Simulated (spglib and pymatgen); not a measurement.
Space group Pmc2₁ (No. 26); a = 3.3499 Å, b = 6.1922 Å, c = 5.5983 Å, α = 90.00°, β = 90.00°, γ = 90.00°

| atom | site | symmetry | x | y | z |
|---|---|---|---|---|---|
| V | 2a | m.. | 0.0000 | 0.5495 | 0.0033 |
| Fe | 2b | m.. | 0.5000 | 0.0624 | 0.4931 |
| As | 2b | m.. | 0.5000 | 0.6874 | 0.3069 |
| As | 2a | m.. | 0.0000 | 0.1638 | 0.1967 |

In the conventional cell, repeated periodically, the V atom at (0.0000, 0.5495, 0.0033) of the first cell is removed; no atom relaxes.

### Question
Which space group has the crystal after this change?

### Answer
Monoclinic, point group m (order 2, from 4), Pearson symbol mP7. Geometry alone; nothing is said of energy. Sites in one of the equivalent settings:

Space group Pm (No. 6); a = 5.5983 Å, b = 3.3499 Å, c = 6.1922 Å, α = β = γ = 90.00°

```
atom  site  symmetry       x       y       z
----  ----  --------  ------  ------  ------
V       1a         m  0.4967  0.0000  0.5495
Fe      1b         m  0.5069  0.5000  0.9376
Fe      1b         m  0.0069  0.5000  0.0624
As      1b         m  0.6931  0.5000  0.3126
As      1b         m  0.1931  0.5000  0.6874
As      1a         m  0.3033  0.0000  0.1638
As      1a         m  0.8033  0.0000  0.8362
```

The structure is the DFT-relaxed one (GGA, GGA+U or r2SCAN) of Materials Project entry mp-1216338. By spglib and pymatgen, symprec 0.01 Å.
